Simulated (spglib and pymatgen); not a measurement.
CsSO3F in P2₁/c

Space group P2₁/c (No. 14); a = 7.908 Å, b = 8.284 Å, c = 8.213 Å, α = γ = 90.00°, β = 114.16°

```json
[
 {"atom": "Cs", "site": "4e", "symmetry": "1", "x": "0.7236", "y": "0.1209", "z": "0.2183"},
 {"atom": "S", "site": "4e", "symmetry": "1", "x": "0.2578", "y": "0.1169", "z": "0.2865"},
 {"atom": "O", "site": "4e", "symmetry": "1", "x": "0.1737", "y": "0.0534", "z": "0.4007"},
 {"atom": "O", "site": "4e", "symmetry": "1", "x": "0.3939", "y": "0.2443", "z": "0.3611"},
 {"atom": "O", "site": "4e", "symmetry": "1", "x": "0.3060", "y": "0.9974", "z": "0.1823"},
 {"atom": "F", "site": "4e", "symmetry": "1", "x": "0.0815", "y": "0.2143", "z": "0.1344"}
]
```

### Question
Describe the stacking of atomic layers parallel to (110) and the surface mesh of an ideal cut.

### Answer
Surface mesh 8.213 Å × 11.452 Å, angle 106.4°, area 90.22 Å². The stacking repeats (up to a lateral shift) every 5.441 Å. Layers (atoms within 0.1 Å grouped), per mesh:

| layer | height (Å) | atoms | gap to next (Å) |
|---|---|---|---|
| 1 | 0.08 | O3 S2 F | 0.36 |
| 2 | 0.44 | O F | 0.39 |
| 3 | 0.83 | O | 0.19 |
| 4 | 1.02 | O | 0.20 |
| 5 | 1.22 | Cs | 0.29 |
| 6 | 1.51 | Cs | 1.12 |
| 7 | 2.62 | Cs | 0.29 |
| 8 | 2.91 | Cs | 0.20 |
| 9 | 3.11 | O | 0.19 |
| 10 | 3.30 | O | 0.39 |
| 11 | 3.70 | F O | 0.36 |
| 12 | 4.05 | O3 S2 F | 1.46 |

Coordinates from mp-622195 of the Materials Project (computed, not measured). (spglib and pymatgen; tolerance 0.01 Å.)
